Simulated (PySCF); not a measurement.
Gas-phase reaction: F₂ → 2 F

Method: PySCF energies (xtb for GFN2) plus ideal-gas RRHO corrections (1 bar). 'Table' is the NASA 1993 thermochemical table (part measured, part estimated). † marks an energy on the PBE0/def2-TZVP geometry and frequencies; other levels use their own. CCSD(T) freezes the core. Open shells (unrestricted): F (multiplicity 2, electronic degeneracy 6); the rest are closed-shell singlets. GFN2 has no spin-polarisation term. Spin-orbit splitting is ignored; it lowers the true energy and changes the entropy of F. CCSD(T) isn't extrapolated to the basis-set limit; its ΔH°(298 K) is 114.5 kJ in def2-SVP and 139.6 kJ in def2-TZVPP. The harmonic model lacks anharmonicity and excited electronic states, which grow with temperature; levels with a mode under 35 cm⁻¹ are left out.

ΔH° and ΔS° at 298 K: table 159 kJ, 115 J/K; BLYP/def2-TZVP† 198 kJ, 119 J/K; CCSD(T)/def2-SVP† 115 kJ, 119 J/K; GFN2-xTB 211 kJ, 118 J/K.

**Question.** With the heat capacities included, give log10 K at 500, 600, 800, 1200, 2000 K for each.

**Answer.** 
| T (K) | table | BLYP/def2-TZVP† | CCSD(T)/def2-SVP† | GFN2-xTB |
|---|---|---|---|---|
| 500 | -10.5 | -14.4 | -5.7 | -15.9 |
| 600 | -7.7 | -10.9 | -3.7 | -12.1 |
| 800 | -4.2 | -6.6 | -1.1 | -7.5 |
| 1200 | -0.6 | -2.1 | 1.5 | -2.8 |
| 2000 | 2.3 | 1.5 | 3.7 | 1.0 |
Ten kJ in ΔG° is worth 1.04 decades in K at 500 K and 0.26 at 2000 K. Holding ΔH° and ΔS° at their 298 K values would give 1.8 (table), 1.0 (BLYP/def2-TZVP†), 3.2 (CCSD(T)/def2-SVP†) at 2000 K.
